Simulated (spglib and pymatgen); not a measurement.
**MnH4(BrO)2: a form to analyse**

```yaml
crystal:
  lattice:
    - [4.02235, -4.46040, 0.00000]
    - [4.02235, 4.46040, 0.00000]
    - [-0.71611, 0.00000, 3.89842]
  atoms:
    - { symbol: Mn, position: [0.00000, 0.00000, 0.00000] }
    - { symbol: H, position: [0.22551, 0.61003, 0.85566] }
    - { symbol: H, position: [0.77449, 0.38997, 0.14434] }
    - { symbol: H, position: [0.38997, 0.77449, 0.14434] }
    - { symbol: H, position: [0.61003, 0.22551, 0.85566] }
    - { symbol: Br, position: [0.75863, 0.75863, 0.42343] }
    - { symbol: Br, position: [0.24137, 0.24137, 0.57657] }
    - { symbol: O, position: [0.75801, 0.24199, 0.00000] }
    - { symbol: O, position: [0.24199, 0.75801, 0.00000] }
```

Question: Convert this structure to an XYZ file.

Answer: 
```xyz
9
Lattice="4.0224 -4.4604 0.0000 4.0224 4.4604 0.0000 -0.7161 0.0000 3.8984" Properties=species:S:1:pos:R:3 pbc="T T T"
Mn     0.0000     0.0000     0.0000
H      2.7481     1.7151     3.3357
H      4.5805    -1.7151     0.5627
H      4.5805     1.7151     0.5627
H      2.7481    -1.7151     3.3357
Br     5.7997     0.0000     1.6507
Br     1.5289     0.0000     2.2477
O      4.0224    -2.3017     0.0000
O      4.0224     2.3017     0.0000
```

Coordinates from mp-24129 of the Materials Project (computed, not measured). (spglib and pymatgen; tolerance 0.01 Å.)
